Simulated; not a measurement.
tellurophene (C4H4Te), singlet, geometry from GFN2-xTB (all electrons, no relativity); HF/STO-3G.

Input for the program:
Input for the program:
```yaml
crystal:
  periodic: [false, false, false]
  atoms:
    - {symbol: C, position_ang: [0.51514840, -1.96389458, -0.63114858]}
    - {symbol: C, position_ang: [-0.89984360, -1.82959129, -0.60289761]}
    - {symbol: C, position_ang: [-1.40051607, -0.63668794, -0.22155622]}
    - {symbol: Te, position_ang: [0.07551653, 0.74466981, 0.24224604]}
    - {symbol: C, position_ang: [1.24591129, -0.88787232, -0.27439338]}
    - {symbol: H, position_ang: [0.97480673, -2.89421104, -0.92779972]}
    - {symbol: H, position_ang: [-1.53762454, -2.65574482, -0.87763785]}
    - {symbol: H, position_ang: [-2.44786994, -0.40604627, -0.15809830]}
    - {symbol: H, position_ang: [2.31962786, -0.85855104, -0.25328362]}
basis:
  gaussian:
    orbitals: STO-3G
hamiltonian:
  xc: hf
```

Output, abridged:

```
Functional definition: HF
635 factors; integrals over basis functions are off by at most 3.4e-5 eV
mean field evaluation 1: about -182288.6520 eV, gradient 1.5e1 eV
mean field evaluation 2: about -182288.7647 eV, gradient 1.5e1 eV
mean field evaluation 4: about -182289.8375 eV, gradient 1.8e0 eV
mean field evaluation 8: about -182289.8553 eV, gradient 1.3e-2 eV
mean field -182289.85526051 eV, -6699.0286203219 hartree, gradient 2.0e-5 eV, S^2 0.000000; 0 other end points of the search recorded, 0 dependent functions left out
reference -182289.85526051 eV, -6699.0286203219 hartree; 40, 40 occupied and 11, 11 virtual orbitals, 635 factors
Total energy: -182289.85526051 eV, -6699.0286203219 hartree
```
